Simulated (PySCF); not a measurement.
Gas-phase reaction: 2 GaH3 + O2 ⇌ 2 GaOH + 2 H2

Method: PySCF energies plus ideal-gas RRHO corrections (1 bar). † marks an energy on the PBE0/def2-TZVP geometry and frequencies; other levels use their own. 6-31G* has spherical d functions here. Open shells (unrestricted): O2 (multiplicity 3); the rest are closed-shell singlets. B3LYP is the form with VWN-RPA correlation. Ga: all electrons, no relativistic terms. GaH3, GaOH: computed as isolated molecules; such fragments, hydroxides, amides, oligomers or adducts are transient or little studied in the gas.

PBE0/def2-TZVP gives ΔH°(298 K) = -513 kJ.

Task: What do ωB97M-V/def2-TZVP†, B3LYP/6-31G*, r2SCAN/def2-TZVP† give?

Result: ωB97M-V/def2-TZVP†: -550 kJ; B3LYP/6-31G*: -520 kJ; r2SCAN/def2-TZVP†: -508 kJ. For scale, ΔH°(298 K) is -513 kJ at this level, -550 kJ at ωB97M-V/def2-TZVP†, and runs from -1015 to -395 kJ over the 19 levels computed († marks an energy on the PBE0/def2-TZVP geometry).
